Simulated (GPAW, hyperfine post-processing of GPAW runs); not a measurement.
# LiMn3O2F6: isotropic lines and sites in a paramagnetic 7Li spectrum

Calculated values: DFT, revPBE+U, plane-wave PAW, GPAW setups, collinear spin, scalar-relativistic (GPAW), contact and point-dipole shifts scaled to 330 K with Θ = 0 K (a pure Curie law); spin-only moments, above the ordering temperature.

```cif
data_structure
_symmetry_space_group_name_H-M 'P 1'
_symmetry_Int_Tables_number 1
_cell_length_a 5.2865
_cell_length_b 5.4022
_cell_length_c 6.1428
_cell_angle_alpha 69.173
_cell_angle_beta 88.069
_cell_angle_gamma 78.964
_cell_volume 160.82
loop_
_atom_site_label
_atom_site_type_symbol
_atom_site_fract_x
_atom_site_fract_y
_atom_site_fract_z
_atom_site_occupancy
Mn1 Mn 0.23675 0.51915 0.87048 1
Mn2 Mn 0.74920 0.50043 0.13056 1
Mn3 Mn 0.24921 0.49508 0.37349 1
F4 F 0.89155 0.72915 0.81763 1
F5 F 0.86092 0.73096 0.29406 1
F6 F 0.34864 0.71674 0.55319 1
F7 F 0.58302 0.28890 0.95474 1
F8 F 0.14399 0.28568 0.67129 1
F9 F 0.61501 0.22486 0.40900 1
O10 O 0.40596 0.70188 0.10250 1
O11 O 0.11547 0.32317 0.16859 1
Li12 Li 0.53114 0.97054 0.27221 1
```

7Li MAS at 9.4 T (155.6 MHz), 40 kHz, 330 K; contact and dipolar shift alone, no orbital or quadrupolar part; lines under 1.5 % of the strongest are left out. Lines of the NMR spectrum (strongest = 100):

```csv
position (ppm),intensity
-1155.5,3.3
-898.3,12
-641.2,33
-384.0,70
-126.9,100
130.3,77
387.4,62
644.6,37
901.7,40
1158.9,44
1416.0,30
1673.1,28
1930.3,39
2187.4,35
2444.6,24
2701.7,12
2958.9,5.0
3216.0,1.7
```

**Question.** Which lines are isotropic ones rather than spinning sidebands, and which Li atoms give them?

Sidebands are spaced by 257 ppm (the spinning rate over the resonance of 155.6 MHz). An isotropic line need not be the tallest: it is the area-weighted centre of its own family of sidebands, and the one that stays put when the rate is changed. Isotropic shifts: 645 ppm for atom 12 (8 Mn through links of 91 to 98° (5), 102 to 104° (3) and 163 to 168° (3)), reduced anisotropy 2167 ppm.

Wall times in the study that this comes from, which may hold more runs than are used here (GPAW, LiMn3O2F6, 12 atoms), all on 4 MPI ranks of Arm Neoverse V1, shared host:

| run | level | k-mesh | cutoff | runs | wall time |
| --- | --- | --- | --- | --- | --- |
| SCF | revPBE+U, spin-polarised | 4×4×4 | 500 eV | 7 | 3 to 3.5 min each |
| relaxation | revPBE+U, spin-polarised | 3×4×3 | 500 eV | 1 | 7.3 min |
| SCF | LDA+U, spin-polarised | 4×4×4 | 500 eV | 1 | 3.3 min |
| SCF | revPBE+U, spin-polarised | 4×4×4 | 650 eV | 1 | 4.9 min |

[Logs are printed without paths, hosts, clocks, repeated set-up lines and the standing remarks that a program may print on its own settings, such as how far it seeks lower states.]

[Hosts, paths, dates, database ids (printed as entryN), source tags and the programs' standing remarks are cut or masked in the printed files.]
